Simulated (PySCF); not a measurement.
Gas-phase reaction: Al + 2 AlCl3 + 3 F ⇌ 3 AlCl2F

Computed with PySCF and rigid-rotor harmonic-oscillator thermochemistry at 1 bar. 'Table' is the NASA 1993 thermochemical table (part measured, part estimated). † marks an energy on the PBE0/def2-TZVP geometry and frequencies; other levels use their own. Open shells (unrestricted): Al (multiplicity 2, electronic degeneracy 6), F (multiplicity 2, electronic degeneracy 6); the rest are closed-shell singlets. Spin-orbit splitting is ignored; it lowers the true energy and changes the entropy of Al, F. B3LYP is the form with VWN-RPA correlation. The harmonic model lacks anharmonicity and excited electronic states, which grow with temperature; levels with a mode under 35 cm⁻¹ are left out. The table's entry may be an old estimate for AlCl3, AlCl2F (not checked at source).

ΔH° and ΔS° at 298 K: table -1771 kJ, -336 J/K; B3LYP/def2-TZVP† -1728 kJ, -341 J/K; BLYP/def2-TZVP† -1748 kJ, -341 J/K; PBE/def2-SVP -1768 kJ, -340 J/K.

Task: With the heat capacities included, give log10 K at 600, 1000, 1600, 1800, 2500 K for each.

Result: 
```csv
T (K),table,B3LYP/def2-TZVP†,BLYP/def2-TZVP†,PBE/def2-SVP
600,136.4,132.5,134.2,136.0
1000,74.5,72.1,73.2,74.3
1600,39.7,38.1,38.8,39.5
1800,33.2,31.9,32.4,33.1
2500,18.7,17.7,18.2,18.6
```
Ten kJ in ΔG° is worth 0.87 decades in K at 600 K and 0.21 at 2500 K. Holding ΔH° and ΔS° at their 298 K values would give 19.5 (table), 18.3 (B3LYP/def2-TZVP†), 18.7 (BLYP/def2-TZVP†) at 2500 K.
